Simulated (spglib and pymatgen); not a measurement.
Space group C2/m (No. 12); a = 16.262 Å, b = 5.516 Å, c = 6.517 Å, α = 90.00°, β = 110.88°, γ = 90.00°

```
atom  site  symmetry       x       y       z
----  ----  --------  ------  ------  ------
Na      2a       2/m  0.0000  0.0000  0.0000
Sr      4i         m  0.1630  0.5000  0.3253
Fe      8j         1  0.3333  0.2500  0.1682
Fe      4h         2  0.5000  0.2503  0.5000
As      4i         m  0.1198  0.0000  0.5256
As      4i         m  0.2148  0.0000  0.1387
As      4i         m  0.4509  0.0000  0.1896
```

Question: Generate every atomic position in the conventional cell.

Answer: 30 atoms, in fractional coordinates:

| atom | x | y | z |
|---|---|---|---|
| Na | 0.0000 | 0.0000 | 0.0000 |
| Na | 0.5000 | 0.5000 | 0.0000 |
| Sr | 0.1630 | 0.5000 | 0.3253 |
| Sr | 0.3370 | 0.0000 | 0.6747 |
| Sr | 0.6630 | 0.0000 | 0.3253 |
| Sr | 0.8370 | 0.5000 | 0.6747 |
| Fe | 0.1667 | 0.2500 | 0.8318 |
| Fe | 0.1667 | 0.7500 | 0.8318 |
| Fe | 0.3333 | 0.2500 | 0.1682 |
| Fe | 0.3333 | 0.7500 | 0.1682 |
| Fe | 0.6667 | 0.2500 | 0.8318 |
| Fe | 0.6667 | 0.7500 | 0.8318 |
| Fe | 0.8333 | 0.2500 | 0.1682 |
| Fe | 0.8333 | 0.7500 | 0.1682 |
| Fe | 0.0000 | 0.2497 | 0.5000 |
| Fe | 0.0000 | 0.7503 | 0.5000 |
| Fe | 0.5000 | 0.2503 | 0.5000 |
| Fe | 0.5000 | 0.7497 | 0.5000 |
| As | 0.1198 | 0.0000 | 0.5256 |
| As | 0.3802 | 0.5000 | 0.4744 |
| As | 0.6198 | 0.5000 | 0.5256 |
| As | 0.8802 | 0.0000 | 0.4744 |
| As | 0.2148 | 0.0000 | 0.1387 |
| As | 0.2852 | 0.5000 | 0.8613 |
| As | 0.7148 | 0.5000 | 0.1387 |
| As | 0.7852 | 0.0000 | 0.8613 |
| As | 0.0491 | 0.5000 | 0.8104 |
| As | 0.4509 | 0.0000 | 0.1896 |
| As | 0.5491 | 0.0000 | 0.8104 |
| As | 0.9509 | 0.5000 | 0.1896 |

Structure: Materials Project mp-1220955, relaxed with DFT. Analysis: spglib and pymatgen, 0.01 Å.
